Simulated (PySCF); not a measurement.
Gas-phase reaction: B2H6 + 4 Cl + 2 N → 2 BCl2NH2 + H2

Computed with PySCF and rigid-rotor harmonic-oscillator thermochemistry at 1 bar. † marks an energy on the PBE0/def2-TZVP geometry and frequencies; other levels use their own. MP2 and CCSD(T) freeze the core. 6-31G* has spherical d functions here. Open shells (unrestricted): Cl (multiplicity 2, electronic degeneracy 6), N (multiplicity 4); the rest are closed-shell singlets. Spin-orbit splitting is ignored; it lowers the true energy and changes the entropy of Cl. B3LYP is the form with VWN-RPA correlation. BCl2NH2: computed as isolated molecules; such fragments, hydroxides, amides, oligomers or adducts are transient or little studied in the gas. MP2 isn't extrapolated to the basis-set limit; its ΔH°(298 K) is -2222.0 kJ in def2-SVP and -2330.9 kJ in def2-TZVPP. CCSD(T) isn't extrapolated to the basis-set limit; its ΔH°(298 K) is -2113.0 kJ in def2-SVP and -2193.6 kJ in def2-TZVPP. The harmonic model lacks anharmonicity and excited electronic states, which grow with temperature; levels with a mode under 35 cm⁻¹ are left out. Internal rotation in BCl2NH2 is treated as a harmonic vibration of one conformer, which makes the entropy rough.

ΔH° and ΔS° at 298 K: B3LYP/6-31G* -2189 kJ, -492 J/K; B3LYP/def2-TZVP† -2245 kJ, -494 J/K; CCSD(T)/def2-SVP† -2113 kJ, -494 J/K; HF/def2-TZVP† -1484 kJ, -494 J/K; M06-2X/def2-TZVP† -2306 kJ, -494 J/K; MP2/def2-SVP† -2222 kJ, -494 J/K.

Task: With the heat capacities included, give log10 K (1 bar) at 500, 600, 800, 1000, 1200 K from B3LYP/6-31G*, B3LYP/def2-TZVP†, CCSD(T)/def2-SVP†, HF/def2-TZVP†, M06-2X/def2-TZVP†, MP2/def2-SVP†.

Result: 
| T (K) | B3LYP/6-31G* | B3LYP/def2-TZVP† | CCSD(T)/def2-SVP† | HF/def2-TZVP† | M06-2X/def2-TZVP† | MP2/def2-SVP† |
|---|---|---|---|---|---|---|
| 500 | 203.0 | 208.7 | 194.9 | 129.2 | 215.1 | 206.3 |
| 600 | 164.9 | 169.6 | 158.1 | 103.3 | 175.0 | 167.6 |
| 800 | 117.2 | 120.7 | 112.1 | 71.0 | 124.7 | 119.2 |
| 1000 | 88.6 | 91.4 | 84.5 | 51.6 | 94.6 | 90.2 |
| 1200 | 69.5 | 71.8 | 66.0 | 38.6 | 74.5 | 70.8 |
